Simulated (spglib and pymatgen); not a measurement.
```cif
data_Bi4Cl24K8Na4
_chemical_formula_sum 'K8 Na4 Bi4 Cl24'
_space_group_name_H-M_alt 'Fm-3m'
_space_group_IT_number 225
_space_group_name_Hall '-F 4 2 3'
_cell_length_a 10.89757
_cell_length_b 10.89757
_cell_length_c 10.89757
_cell_angle_alpha 90.000
_cell_angle_beta 90.000
_cell_angle_gamma 90.000
loop_
_atom_site_label
_atom_site_type_symbol
_atom_site_symmetry_multiplicity
_atom_site_Wyckoff_symbol
_atom_site_fract_x
_atom_site_fract_y
_atom_site_fract_z
_atom_site_occupancy
K1 K 8 c 0.25000 0.25000 0.25000 1
Na1 Na 4 b 0.50000 0.50000 0.50000 1
Bi1 Bi 4 a 0.00000 0.00000 0.00000 1
Cl1 Cl 24 e 0.00000 0.00000 0.24849 1
```

Q: With the formal charges K +1, Na +1, Bi +3, Cl -1, give the electrostatic site potentials and the Ewald energy per formula unit.

A: Ewald energy -70.34 eV per K2NaBiCl6 (-6786 kJ/mol). Potentials: K (8c) -7.12 V, Na (4b) -11.59 V, Bi (4a) -21.12 V, Cl (24e) 8.58 V (zero of potential: the cell average). This is the point-charge term alone, without repulsion, polarisation or covalency.

Structure: Materials Project mp-1110896, relaxed with DFT. (spglib and pymatgen; tolerance 0.01 Å.)
